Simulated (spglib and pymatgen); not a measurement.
Rb₂AlTlF₆: one structure

A powder of Rb2AlTlF6 is cubic.

Simulated powder pattern, Mo Kα, λ = 0.71073 Å (kinematic, ideal powder, no thermal factors, no anomalous dispersion; the 18 strongest lines at most, above 1 %, up to 2θ = 45°):

```tsv
2θ (°)	I/Imax (%)
7.79	26
9.00	8.5
12.74	100
14.96	32
18.06	36
19.70	23
22.17	43
23.53	11
25.65	23
26.85	10
28.74	27
29.82	5.5
31.55	7.5
34.15	29
35.08	10
38.90	13
41.09	8.9
43.20	7.5
```

Task: Assign Miller indices and find the cell.

Result: With 1/d² = (h² + k² + l²)/a², the values of sin²θ stand in the ratios 3 : 4 : 8 : 11 : 16 : 19 : 24 : 27 : 32 : 35 : 40 : 43 : 48 : 56 : 59 : 72 : 80 : 88. Centring F, a = b = c = 9.056 Å, α = β = γ = 90.00°. Lines: 7.79° (111), 9.00° (200), 12.74° (220), 14.96° (311), 18.06° (400), 19.70° (331), 22.17° (422), 23.53° (333)+(511), 25.65° (440), 26.85° (531), 28.74° (620), 29.82° (533), 31.55° (444), 34.15° (642), 35.08° (731)+(553), 38.90° (822)+(660), 41.09° (840), 43.20° (664). The structure behind the pattern has space group Fm-3m (No. 225); the lines alone need not fix it.

The structure is the DFT-relaxed one (GGA, GGA+U or r2SCAN) of Materials Project entry mp-1113654. (spglib and pymatgen; tolerance 0.01 Å.)
